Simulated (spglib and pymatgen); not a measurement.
Space group P6₃/mmc (No. 194); a = b = 5.407 Å, c = 4.309 Å, α = β = 90.00°, γ = 120.00°

```
atom  site  symmetry       x       y       z
----  ----  --------  ------  ------  ------
Fe      2d      -6m2  0.6667  0.3333  0.2500
Ir      6h       mm2  0.1699  0.3399  0.2500
```

Task: Describe the stacking of atomic layers parallel to (110) and the surface mesh of an ideal cut.

Result: Surface mesh 4.309 Å × 9.364 Å, angle 90.0°, area 40.35 Å². The stacking repeats (up to a lateral shift) every 2.703 Å. Layers (atoms within 0.1 Å grouped), per mesh:

```tsv
layer	height (Å)	atoms	gap to next (Å)
1	0.03	Ir4	1.35
2	1.38	Fe2 Ir2	1.35
```

Coordinates from mp-1184374 of the Materials Project (computed, not measured). Analysis: spglib and pymatgen, 0.01 Å.
